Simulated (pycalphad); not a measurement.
# Phase fractions of Al-20Cu-9.6Mg (at.%)

CALPHAD calculation (pycalphad, COST 507 light-alloy database (1999)), 1 atm. These are 1990s assessments: newer ones move some temperatures and phases. Amounts are mole fractions of atoms. Kinetics are ignored, which matters at the lower temperatures.

```tsv
T (°C)	liquid	ALCU_THETA	SPHASE	fcc
552	1.000	-	-	-
502	-	0.329	0.342	0.329
452	-	?	?	?
402	-	0.324	0.365	0.311
352	-	0.321	0.372	0.308
302	-	0.318	0.376	0.306
252	-	?	?	0.305
202	-	0.314	0.382	0.305
152	-	0.313	0.383	0.304
102	-	0.312	0.384	0.304
```

Fill in the missing entries.


- 452, ALCU_THETA: 0.328
- 452, SPHASE: 0.356
- 452, fcc: 0.316
- 252, ALCU_THETA: 0.315
- 252, SPHASE: 0.379

Database names, with the compositions (at.%) that they take in these runs: ALCU_THETA: Al 67 Cu 32; SPHASE: Al 50 Cu 25 Mg 25.
